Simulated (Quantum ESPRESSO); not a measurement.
Output of a Quantum ESPRESSO run (abridged):

```
     G-vector sticks info
     --------------------
     sticks:   dense  smooth     PW     G-vecs:    dense   smooth      PW
     Sum         649     313    109                10849     3839     749

     bravais-lattice index     =            2
     lattice parameter (alat)  =       7.6384  a.u.
     unit-cell volume          =     111.4178 (a.u.)^3
     number of atoms/cell      =            2
     number of atomic types    =            2
     number of electrons       =        10.00
     number of Kohn-Sham states=            9
     kinetic-energy cutoff     =      40.0000  Ry
     charge density cutoff     =     320.0000  Ry
     scf convergence threshold =      1.0E-11
     mixing beta               =       0.7000
     number of iterations used =            8  plain     mixing
     Exchange-correlation=  SLA  PW   PBX  PBC
                           (   1   4   3   4   0   0   0)

     crystal axes: (cart. coord. in units of alat)
               a(1) = (  -0.500000   0.000000   0.500000 )
               a(2) = (   0.000000   0.500000   0.500000 )
               a(3) = (  -0.500000   0.500000   0.000000 )

     reciprocal axes: (cart. coord. in units 2 pi/alat)
               b(1) = ( -1.000000 -1.000000  1.000000 )
               b(2) = (  1.000000  1.000000  1.000000 )
               b(3) = ( -1.000000  1.000000 -1.000000 )

     ./li_pbe_v1.4.uspp.F.UPF
     Pseudo is Ultrasoft, Zval =  3.0
     Using radial grid of  751 points,  5 beta functions with:
     Q(r) pseudized with 10 coefficients,  rinner =    1.150   1.150   1.150

     ./f_pbe_v1.4.uspp.F.UPF
     Pseudo is Ultrasoft, Zval =  7.0
     Using radial grid of  799 points,  4 beta functions with:
     Q(r) pseudized with  8 coefficients,  rinner =    0.950   0.950   0.950

     atomic species   valence    mass     pseudopotential
     Li                3.00     6.94000     Li( 1.00)
     F                 7.00    18.99840     F ( 1.00)

     48 Sym. Ops., with inversion, found

     point group O_h (m-3m)
     there are 10 classes
   Cartesian axes

     site n.     atom                  positions (alat units)
         1        Li     tau(   1) = (   0.0000000   0.0000000   0.0000000  )
         2        F      tau(   2) = (  -0.5000000   0.5000000   0.5000000  )

   Crystallographic axes

     site n.     atom                  positions (cryst. coord.)
         1        Li     tau(   1) = (  0.0000000  0.0000000  0.0000000  )
         2        F      tau(   2) = (  0.5000000  0.5000000  0.5000000  )

     number of k points=    47  Fermi-Dirac smearing, width (Ry)=  0.0037
                       cart. coord. in units 2pi/alat
        k(    1) = (   0.0000000   0.0000000   0.0000000), wk =   0.0020000
        k(    2) = (  -0.1000000   0.1000000  -0.1000000), wk =   0.0160000
        k(    3) = (  -0.2000000   0.2000000  -0.2000000), wk =   0.0160000
   [... 44 lines left out ...]

     Dense  grid:    10849 G-vectors     FFT dimensions: (  32,  32,  32)

     Smooth grid:     3839 G-vectors     FFT dimensions: (  24,  24,  24)

     Initial potential from superposition of free atoms

     starting charge       9.5493, renormalised to      10.0000

     Self-consistent Calculation

     iteration #  1     ecut=    40.00 Ry     beta= 0.70
     Davidson diagonalization with overlap

---- Real-time Memory Report at c_bands before calling an iterative solver
            53 MiB given to the printing process from OS
            18 MiB allocation reported by mallinfo(arena+hblkhd)
------------------
     ethr =  1.00E-02,  avg # of iterations =  3.5

     Threshold (ethr) on eigenvalues was too large:
     Diagonalizing with lowered threshold

     Davidson diagonalization with overlap

---- Real-time Memory Report at c_bands before calling an iterative solver
            58 MiB given to the printing process from OS
            24 MiB allocation reported by mallinfo(arena+hblkhd)
------------------
     ethr =  3.00E-04,  avg # of iterations =  1.8

     total energy              =     -63.35954775 Ry
     estimated scf accuracy    <       0.03150223 Ry

     iteration #  2     ecut=    40.00 Ry     beta= 0.70
     Davidson diagonalization with overlap

---- Real-time Memory Report at c_bands before calling an iterative solver
            58 MiB given to the printing process from OS
            24 MiB allocation reported by mallinfo(arena+hblkhd)
------------------
     ethr =  3.15E-04,  avg # of iterations =  2.0

     total energy              =     -63.36205759 Ry
     estimated scf accuracy    <       0.00879047 Ry

     iteration #  3     ecut=    40.00 Ry     beta= 0.70
     Davidson diagonalization with overlap

---- Real-time Memory Report at c_bands before calling an iterative solver
            58 MiB given to the printing process from OS
            25 MiB allocation reported by mallinfo(arena+hblkhd)
------------------
     ethr =  8.79E-05,  avg # of iterations =  2.1

     total energy              =     -63.36452516 Ry
     estimated scf accuracy    <       0.00139782 Ry

   [... 4 blocks of this kind left out ...]

     iteration #  8     ecut=    40.00 Ry     beta= 0.70
     Davidson diagonalization with overlap

---- Real-time Memory Report at c_bands before calling an iterative solver
            59 MiB given to the printing process from OS
            25 MiB allocation reported by mallinfo(arena+hblkhd)
------------------
     ethr =  5.46E-11,  avg # of iterations =  2.0

     total energy              =     -63.36477982 Ry
     estimated scf accuracy    <          3.9E-11 Ry

     iteration #  9     ecut=    40.00 Ry     beta= 0.70
     Davidson diagonalization with overlap

---- Real-time Memory Report at c_bands before calling an iterative solver
            59 MiB given to the printing process from OS
            25 MiB allocation reported by mallinfo(arena+hblkhd)
------------------
     ethr =  3.93E-13,  avg # of iterations =  3.7

     End of self-consistent calculation

          k = 0.0000 0.0000 0.0000 (   531 PWs)   bands (ev):

   -40.1110 -19.1553   0.7849   0.7849   0.7849   9.7585  24.5958  24.5958
    24.5962

     occupation numbers
     1.0000   1.0000   1.0000   1.0000   1.0000   0.0000   0.0000   0.0000
     0.0000

          k =-0.1000 0.1000-0.1000 (   495 PWs)   bands (ev):

   -40.1057 -19.1175   0.5002   0.7628   0.7628  10.0528  21.9748  23.3768
    23.3768

     occupation numbers
     1.0000   1.0000   1.0000   1.0000   1.0000   0.0000   0.0000   0.0000
     0.0000

   [... 45 blocks of this kind left out ...]

     the Fermi energy is     8.6694 ev

!    total energy              =     -63.36477982 Ry
     estimated scf accuracy    <          2.6E-12 Ry
     smearing contrib. (-TS)   =      -0.00000000 Ry
     internal energy E=F+TS    =     -63.36477982 Ry

     The total energy is F=E-TS. E is the sum of the following terms:
     one-electron contribution =     -27.21206410 Ry
     hartree contribution      =      17.58421858 Ry
     xc contribution           =     -12.93139597 Ry
     ewald contribution        =     -40.80553832 Ry

     convergence has been achieved in   9 iterations

     Forces acting on atoms (cartesian axes, Ry/au):

     atom    1 type  1   force =     0.00000000    0.00000000    0.00000000
     atom    2 type  2   force =    -0.00000000   -0.00000000   -0.00000000

     Total force =     0.000000     Total SCF correction =     0.000000

          total   stress  (Ry/bohr**3)                   (kbar)     P=        7.99
   0.00005430  -0.00000000  -0.00000000            7.99       -0.00       -0.00
  -0.00000000   0.00005430   0.00000000           -0.00        7.99        0.00
  -0.00000000   0.00000000   0.00005430           -0.00        0.00        7.99

   JOB DONE.
```

Q: What input produced this log?

A: Other spellings and defaults could give the same log, and not every line can be read from it. The input that was run (DFT, PBE, plane waves, SSSP 1.1.2 efficiency (PBE) pseudopotentials):

```fortran
&control
    calculation = 'scf'
    prefix = 'pwscf'
    outdir = './work'
    pseudo_dir = './'
    verbosity = 'high'
    tprnfor = .true.
    tstress = .true.
/
&system
    ibrav = 2
    A = 4.0420900000
    nat = 2
    ntyp = 2
    ecutwfc = 40
    ecutrho = 320
    occupations = 'smearing'
    smearing = 'fd'
    degauss = 0.0036749
/
&electrons
    conv_thr = 1.0e-11
/
ATOMIC_SPECIES
Li     6.9400  li_pbe_v1.4.uspp.F.UPF
F     18.9984  f_pbe_v1.4.uspp.F.UPF
ATOMIC_POSITIONS crystal
Li    0.0000000000    0.0000000000    0.0000000000
F     0.5000000000    0.5000000000    0.5000000000
K_POINTS automatic
10 10 10  0 0 0
```

The starting cell has typed, rounded lattice constants, without a prior relaxation at this level. Its lattice was rescaled by up to half a per cent.
